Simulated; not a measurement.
# Simulated XPS, UPS and emission spectra of Sr2AlPd2, part 2 of 2

What would valence photoemission of Sr2AlPd2 look like, and what sets its shape?

DFT, PBEsol, plane-wave PAW, default files, scalar-relativistic (the session's first sound run).

So far. Step 2 (Self-consistent run, DOS and bands): At the Fermi level the DOS is 6.07 states/eV a cell, and on the broadened curves Al 3p holds 55 % of the total there.

## Step 3: With spin–orbit coupling

This step: DFT, PBEsol, plane-wave PAW, default files, with spin-orbit coupling.

Spin–orbit coupling splits and shifts levels of heavy atoms, so the bands are solved again with spinors.

Input file input.yaml:

```yaml
crystal:
  lattice:
    - [0.0, 7.7912, 3.02185]
    - [5.20725, 0.0, 3.02185]
    - [5.20725, 7.7912, 0.0]
  atoms:
    - { symbol: Pd, position: [0.181, 0.259, 0.56358] }
    - { symbol: Pd, position: [0.259, 0.181, 0.99642] }
    - { symbol: Pd, position: [0.25358, 0.68642, 0.991] }
    - { symbol: Pd, position: [0.68642, 0.25358, 0.069] }
    - { symbol: Sr, position: [0.6084, 0.8449, 0.99032] }
    - { symbol: Sr, position: [0.8449, 0.6084, 0.55638] }
    - { symbol: Sr, position: [0.69362, 0.25968, 0.4051] }
    - { symbol: Sr, position: [0.25968, 0.69362, 0.6416] }
    - { symbol: Al, position: [0.25, 0.25, 0.25] }
    - { symbol: Al, position: [0.0, 0.0, 0.0] }
kpoints:
  mp_grid: { grid: [6, 6, 6] }
  band_path:
    path:
      - [[0.0, 0.0, 0.0], [0.0, 0.5, 0.5], [-0.5, 0.5, 0.0], [-0.5, 0.0, -0.5], [0.0, 0.0, 0.0], [-0.371799, -0.371799, 0.0]]
      - [[-0.628201, 0.371799, 0.0], [-0.5, 0.5, 0.0]]
      - [[0.0, 0.5, 0.5], [-0.203416, 0.296584, 0.5]]
      - [[-0.796584, -0.296584, -0.5], [-0.5, 0.0, -0.5]]
      - [[0.0, 0.0, 0.0], [-0.5, 0.0, 0.0]]
    npoints: 10
scf:
  occupations: { method: fermi_dirac, width: 0.05 }
  n_extra_bands: 48
hamiltonian:
  xc: pbesol
  pseudopotentials: { kind: paw_fr }
output:
  forces: true
  stress: true
  dos:
    projected: true
    de: 0.05
    e_range: [-30, 12]
    nscf_kmesh: { grid: [12, 12, 12] }
    method: { smearing: { sigma: 0.08, scheme: gaussian } }
  fatbands: true
magnetization:
  noncollinear: true
  spin_orbit: true
```

Started as:

```console
dft run input.yaml --threads 4 --pin off --max-ram 8192MiB --backend cpu --events-out ev --progress --plain --runs-dir out
```

The job ended after 22 min (4 threads of Arm Neoverse V1, shared host; peak memory 5.8 GiB).

The run was cut off at the time limit after its SCF cycle had converged; no result of it is taken.

## Step 4: With RPBE

This step: DFT, RPBE, plane-wave PAW, default files, scalar-relativistic.

The run is repeated with RPBE on the same cell, to see how much the levels hang on the functional.

input.yaml, as its differences from that of step 3:

```diff
@@ -28,6 +28,6 @@
   occupations: { method: fermi_dirac, width: 0.05 }
-  n_extra_bands: 48
+  n_extra_bands: 24
 hamiltonian:
-  xc: pbesol
-  pseudopotentials: { kind: paw_fr }
+  xc: rpbe
+  pseudopotentials: { kind: paw }
 output:
@@ -40,6 +40,2 @@
     nscf_kmesh: { grid: [12, 12, 12] }
-    method: { smearing: { sigma: 0.08, scheme: gaussian } }
   fatbands: true
-magnetization:
-  noncollinear: true
-  spin_orbit: true
```

The job ended after 5.5 min (4 threads; peak memory 2.7 GiB; 22 min of CPU time).

Numbers from this step:

```
free energy                                    : -43213.7024 eV
energy at zero smearing                        : -43213.6788 eV
smearing term TS                               : 0.04704 eV
Fermi energy                                   : 10.68 eV
pressure                                       : 3.393 GPa
share of occupied states in no projected shell : 0.0306 of the occupied states in the window
DOS at the Fermi level                         : 6.075 states/eV/cell
```

The electronic bands at the labelled points (eV, zero at the Fermi level; # counts the bands kept):

```tsv
point	#24	#25	#26	#27	#28	#29	#30	#31
Γ	-0.47	-0.21	0.10	0.12	0.42	0.42	0.67	0.83
halfway	-1.43	-0.97	-0.77	-0.19	0.26	0.59	0.64	1.33
T	-2.22	-1.16	-1.16	0.01	0.01	0.11	0.11	1.95
halfway	-2.42	-0.81	-0.81	-0.20	-0.20	0.68	0.68	1.48
Z	-2.55	-0.78	-0.78	0.40	0.40	0.66	0.66	1.35
halfway	-1.71	-0.58	-0.58	0.20	0.20	0.73	0.73	1.28
Y	-1.21	-0.22	-0.22	0.15	0.15	0.73	0.73	1.02
halfway	-0.55	-0.17	-0.10	0.01	0.31	0.54	0.75	0.99
Γ	-0.47	-0.21	0.10	0.12	0.42	0.42	0.67	0.83
halfway	-1.39	-1.06	-0.76	-0.45	0.49	0.82	1.11	1.30
Λ0	-2.29	-1.51	-0.59	-0.41	0.75	1.03	1.06	1.24
jump to Q0	-2.29	-1.51	-0.59	-0.41	0.75	1.03	1.06	1.24
halfway	-2.47	-1.16	-0.58	-0.04	0.62	0.79	0.85	1.25
Z	-2.55	-0.78	-0.78	0.40	0.40	0.66	0.66	1.35
jump to T	-2.22	-1.16	-1.16	0.01	0.01	0.11	0.11	1.95
halfway	-2.14	-1.23	-1.23	-0.53	-0.53	0.83	0.83	1.67
G0	-1.99	-1.18	-1.18	-0.52	-0.52	1.13	1.13	1.28
jump to H0	-1.99	-1.18	-1.18	-0.52	-0.52	1.13	1.13	1.28
halfway	-1.50	-0.73	-0.73	-0.08	-0.08	0.84	0.84	1.21
Y	-1.21	-0.22	-0.22	0.15	0.15	0.73	0.73	1.02
jump to Γ	-0.47	-0.21	0.10	0.12	0.42	0.42	0.67	0.83
halfway	-1.39	-0.92	-0.37	-0.09	0.27	0.69	0.92	1.23
L	-2.05	-1.08	-0.44	-0.35	0.28	0.66	0.74	1.11
```

Of the projections kept (Pd d, Sr s, Al s, Al p, not projected), the largest for each band there; the rest of the weight can lie on other orbitals:

```tsv
point	#24	#25	#26	#27	#28	#29	#30	#31
Γ	Al p 0.71	Al p 0.74	Al p 0.66	Al p 0.46	not projected 0.36	Al p 0.58	not projected 0.54	not projected 0.73
T	Pd d 0.39	Al p 0.43	Al p 0.43	Al p 0.41	Al p 0.41	not projected 0.36	not projected 0.36	not projected 0.75
Z	Pd d 0.76	Al p 0.37	Al p 0.37	Al p 0.52	Al p 0.52	not projected 0.30	not projected 0.30	not projected 0.76
Y	Al p 0.44	Al p 0.66	Al p 0.66	Al p 0.49	Al p 0.49	not projected 0.56	not projected 0.56	not projected 0.84
Γ	Al p 0.71	Al p 0.74	Al p 0.66	Al p 0.46	not projected 0.36	Al p 0.58	not projected 0.54	not projected 0.73
Λ0	Pd d 0.68	Sr s 0.36	Al p 0.32	Al p 0.34	not projected 0.46	Al p 0.61	not projected 0.67	not projected 0.53
```

Side by side:

```tsv
quantity	this run	base run	difference
DOS at the Fermi level (states/eV/cell)	6.0753	6.0663	0.00900
```

Of the bands kept, 3 cross the Fermi level on this path.

## Step 5: With r²SCAN

This step: DFT, r2SCAN, plane-wave PAW, default files, scalar-relativistic.

The run is repeated with r²SCAN on the same cell, to see how much the levels hang on the functional.

input.yaml, as its differences from that of step 4:

```diff
@@ -30,3 +30,3 @@
 hamiltonian:
-  xc: rpbe
+  xc: r2scan
   pseudopotentials: { kind: paw }
```

It took 8.8 min on 4 threads; peak memory 3.9 GiB.

Numbers from this step:

* free energy: -43251.2033 eV
* energy at zero smearing: -43251.1810 eV
* smearing term TS: 0.04452 eV
* Fermi energy: 10.56 eV
* pressure: 0.2061 GPa
* share of occupied states in no projected shell: 0.0304 of the occupied states in the window
* DOS at the Fermi level: 5.727 states/eV/cell

Electronic bands along the path, in eV, zero at the Fermi level; # counts the bands kept:

```tsv
point	#24	#25	#26	#27	#28	#29	#30	#31
Γ	-0.54	-0.24	0.09	0.15	0.45	0.50	0.79	0.94
halfway	-1.49	-1.03	-0.79	-0.24	0.27	0.68	0.72	1.46
T	-2.37	-1.22	-1.22	0.02	0.02	0.17	0.17	2.08
halfway	-2.58	-0.86	-0.86	-0.19	-0.19	0.77	0.77	1.59
Z	-2.71	-0.82	-0.82	0.43	0.43	0.75	0.75	1.47
halfway	-1.80	-0.62	-0.62	0.22	0.22	0.81	0.81	1.39
Y	-1.28	-0.24	-0.24	0.17	0.17	0.81	0.81	1.10
halfway	-0.60	-0.20	-0.11	0.02	0.34	0.61	0.85	1.09
Γ	-0.54	-0.24	0.09	0.15	0.45	0.50	0.79	0.94
halfway	-1.47	-1.12	-0.77	-0.46	0.55	0.89	1.19	1.39
Λ0	-2.42	-1.57	-0.63	-0.40	0.82	1.09	1.16	1.32
jump to Q0	-2.42	-1.57	-0.63	-0.40	0.82	1.09	1.16	1.32
halfway	-2.62	-1.20	-0.62	-0.01	0.70	0.83	0.94	1.35
Z	-2.71	-0.82	-0.82	0.43	0.43	0.75	0.75	1.47
jump to T	-2.37	-1.22	-1.22	0.02	0.02	0.17	0.17	2.08
halfway	-2.28	-1.26	-1.26	-0.55	-0.55	0.90	0.90	1.80
G0	-2.09	-1.22	-1.22	-0.55	-0.55	1.21	1.21	1.40
jump to H0	-2.09	-1.22	-1.22	-0.55	-0.55	1.21	1.21	1.40
halfway	-1.56	-0.77	-0.77	-0.09	-0.09	0.93	0.93	1.32
Y	-1.28	-0.24	-0.24	0.17	0.17	0.81	0.81	1.10
jump to Γ	-0.54	-0.24	0.09	0.15	0.45	0.50	0.79	0.94
halfway	-1.45	-0.97	-0.35	-0.12	0.30	0.76	0.99	1.34
L	-2.19	-1.13	-0.45	-0.34	0.30	0.73	0.83	1.18
```

Of the projections kept (Pd d, Sr s, Al s, Al p, not projected), the largest for each band there; the rest of the weight can lie on other orbitals:

```tsv
point	#24	#25	#26	#27	#28	#29	#30	#31
Γ	Al p 0.71	Al p 0.74	Al p 0.68	Al p 0.49	Al p 0.55	Sr s 0.37	not projected 0.55	not projected 0.74
T	Pd d 0.39	Al p 0.43	Al p 0.43	Al p 0.62	Al p 0.62	Sr s 0.46	Sr s 0.46	not projected 0.74
Z	Pd d 0.76	Al p 0.38	Al p 0.38	Al p 0.53	Al p 0.53	not projected 0.32	not projected 0.32	not projected 0.77
Y	Al p 0.44	Al p 0.67	Al p 0.67	Al p 0.49	Al p 0.49	not projected 0.59	not projected 0.59	not projected 0.82
Γ	Al p 0.71	Al p 0.74	Al p 0.68	Al p 0.49	Al p 0.55	Sr s 0.37	not projected 0.55	not projected 0.74
Λ0	Pd d 0.66	Sr s 0.36	Al p 0.33	Al p 0.36	not projected 0.45	Al p 0.62	not projected 0.66	not projected 0.51
```

Simulated valence spectra by photon energy, shown to 13 eV, since a deeper line would dwarf them at some energies; the 100 % can be that line's tail at the edge; this run's widths, added to any smearing of the DOS itself: Gaussian 0.45 eV, Lorentzian 0.2 eV. The intensity by binding energy, zero at the Fermi level; values in % of the maximum within 13 eV:

```tsv
binding energy (eV)	21.2 eV	150 eV	1486.7 eV	8047.8 eV	9251.7 eV
-1.0	0.426	0.552	0.413	0.495	0.514
-0.5	0.777	1.16	0.704	0.886	0.931
0.0	3.34	6.17	2.67	3.79	4.09
0.5	5.29	9.28	4.37	6.71	7.31
1.0	5.55	8.79	5.01	7.40	8.01
1.5	7.03	9.57	6.83	8.79	9.27
2.0	20.2	22.3	20.1	21.4	21.8
2.5	60.7	61.8	60.4	60.8	60.9
3.0	99.4	99.4	99.4	99.4	99.4
3.5	70.0	71.9	70.2	71.6	72.0
4.0	37.0	39.8	37.2	38.6	39.0
4.5	10.3	11.8	10.3	10.9	11.0
5.0	2.68	3.29	2.77	3.18	3.27
5.5	2.50	5.03	3.03	5.01	5.41
6.0	3.38	8.04	4.37	8.24	9.04
6.5	3.12	7.40	4.08	8.17	9.06
7.0	1.36	3.06	1.78	3.78	4.23
7.5	0.450	0.787	0.548	0.963	1.05
8.0	0.277	0.415	0.329	0.506	0.540
8.5	0.212	0.311	0.258	0.399	0.425
9.0	0.171	0.256	0.218	0.350	0.373
9.5	0.142	0.222	0.191	0.325	0.348
10.0	0.120	0.200	0.174	0.315	0.339
10.5	0.104	0.186	0.163	0.317	0.342
11.0	0.0901	0.179	0.157	0.328	0.356
11.5	-	0.177	0.156	0.349	0.380
12.0	-	0.180	0.159	0.382	0.417
12.5	-	0.189	0.168	0.428	0.469
```

Maxima picked by a test of local sharpness, so broad peaks and shoulders can be missing; peaks within 0.45 eV of a curve's cut are left out. Valence peaks, by row:

```tsv
photon energy (eV)	binding energy (eV)	height (% of the maximum within 13 eV)	main shell	its share (%)
21.2	3	100	Pd 4d	98.74
150	18.25	153.7	Sr 4p	99.4
150	3	100	Pd 4d	96.05
150	0.4	9.414	Al 3p	41.6
1487	18.25	136.1	Sr 4p	99.62
1487	3	100	Pd 4d	99.23
8048	18.25	466.9	Sr 4p	99.82
8048	3	100	Pd 4d	96.59
9252	18.25	518.3	Sr 4p	99.82
9252	3	100	Pd 4d	95.92
```

Spectra as before, but with a recipe of its own (widths, and in some runs the light), which changes peak heights and what is resolved: Gaussian 0.45 eV, Lorentzian 0.2 eV plus 0 times the binding energy, linear light, analyser at 54.7°, Fermi edge at 20 K; some photon energies differ too.

Side by side:

```tsv
quantity	this run	base run	difference
DOS at the Fermi level (states/eV/cell)	5.7266	6.0663	-0.340
```

## Step 6: Other settings

This step: DFT, PBEsol, plane-wave PAW, default files, scalar-relativistic; changed: scf.occupations.method = "tetrahedron".

Some settings are changed to see whether the read-outs move.

input.yaml, as its differences from that of step 5:

```diff
@@ -18,15 +18,7 @@
   mp_grid: { grid: [6, 6, 6] }
-  band_path:
-    path:
-      - [[0.0, 0.0, 0.0], [0.0, 0.5, 0.5], [-0.5, 0.5, 0.0], [-0.5, 0.0, -0.5], [0.0, 0.0, 0.0], [-0.371799, -0.371799, 0.0]]
-      - [[-0.628201, 0.371799, 0.0], [-0.5, 0.5, 0.0]]
-      - [[0.0, 0.5, 0.5], [-0.203416, 0.296584, 0.5]]
-      - [[-0.796584, -0.296584, -0.5], [-0.5, 0.0, -0.5]]
-      - [[0.0, 0.0, 0.0], [-0.5, 0.0, 0.0]]
-    npoints: 10
 scf:
-  occupations: { method: fermi_dirac, width: 0.05 }
+  occupations: { method: tetrahedron }
   n_extra_bands: 24
 hamiltonian:
-  xc: r2scan
+  xc: pbesol
   pseudopotentials: { kind: paw }
@@ -40,2 +32 @@
     nscf_kmesh: { grid: [12, 12, 12] }
-  fatbands: true
```

Run time: 4.2 min. Hardware: 4 threads; peak memory 2.7 GiB; 17 min of CPU time.

Numbers from this step:

- free energy: -42650.9938 eV
- Fermi energy: 10.39 eV
- pressure: -1.551 GPa
- share of occupied states in no projected shell: 0.0312 of the occupied states in the window
- DOS at the Fermi level: 6.088 states/eV/cell

Maxima picked by a test of local sharpness, so broad peaks and shoulders can be missing; peaks within 0.45 eV of a curve's cut are left out. Valence peaks, by row:

```tsv
photon energy (eV)	binding energy (eV)	height (% of the maximum within 13 eV)	main shell	its share (%)
21.2	2.8	100	Pd 4d	98.62
60	17.35	5.386	Sr 4p	96.03
60	2.8	100	Pd 4d	99.48
900	17.35	33.43	Sr 4p	99.37
900	2.8	100	Pd 4d	99.2
1487	17.35	45.75	Sr 4p	99.53
1487	2.8	100	Pd 4d	99.08
5950	17.35	124.9	Sr 4p	99.76
5950	2.8	100	Pd 4d	97.15
```

Spectra as before, but with a recipe of its own (widths, and in some runs the light), which changes peak heights and what is resolved: Gaussian 0.3 eV, Lorentzian 0.05 eV plus 0.08 times the binding energy, unpolarised light, analyser at 60°, Fermi edge at 300 K; some photon energies differ too.

Side by side:

```tsv
quantity	this run	base run	difference
DOS at the Fermi level (states/eV/cell)	6.0885	6.0663	0.0222
```

The free energy moves by 2.4 meV an atom against the base run, the DOS at the Fermi level from 6.07 to 6.09 states/eV.

## Step 7: Summary of results

| Quantity | Value |
| --- | --- |
| least gap on the mesh and the path | under 0.05 eV or none |
| strongest listed peak within 13 eV of the zero, at 1486.7 eV | 2.8 eV binding, mostly Pd 4d |
| strongest listed peak within 13 eV of the zero, at 21.2 eV | 2.8 eV binding, mostly Pd 4d |
| Pd 4d centre of the filled part | -2.96 eV (9.6 states an atom) |
| PBEsol (5.6 min on 4 threads) | no clear gap, highest Al Kα peak within 13 eV at 2.8 eV (Pd 4d) |
| RPBE (5.5 min on 4 threads) | no clear gap, highest Al Kα peak within 13 eV at 2.8 eV (Pd 4d) |
| r²SCAN (8.8 min on 4 threads) | no clear gap, highest Al Kα peak within 13 eV at 3.0 eV (Pd 4d) |
| other settings (4.2 min on 4 threads) | no clear gap, highest Al Kα peak within 13 eV at 2.8 eV (Pd 4d) |

**Reading.** Sr2AlPd2 is without a gap at the base level, and its valence spectrum changes with photon energy as the shells' cross sections do. At 21.2 eV the valence spectrum has its highest listed peak within 10.8 eV at 2.8 eV (Pd 4d). At 1486.7 eV the valence spectrum has its highest listed peak within 13 eV at 2.8 eV (Pd 4d). The shell named is the one with most of the intensity, cross sections included, not always the one with most states there. At 21.2 eV the area is led by Pd 4d (96 %), at 5950 eV by Sr 4p (62 %), a shell that the model's window at 21.2 eV leaves out. Kohn–Sham levels aren't quasiparticle energies, so peak positions are approximate. Each run has its own recipe for the spectra (widths, photon energies, in some runs the light), so peak heights and places can differ between runs for that reason too. Spin–orbit coupling is left out, which matters for the heavy atoms here.

[Logs are printed without paths, hosts, clocks, repeated set-up lines and the standing remarks that a program may print on its own settings, such as how far it seeks lower states.]

[Hosts, paths, dates, database ids (printed as entryN), source tags and the programs' standing remarks are cut or masked in the printed files.]

[Maps of the electrostatic potential energy from the program leave out the sawtooth potential of an applied field or a dipole correction, so their vacuum need not be flat; work functions include it.]

[Peak lists hold at most the 14 tallest peaks of each spectrum; further lines can be left out.]
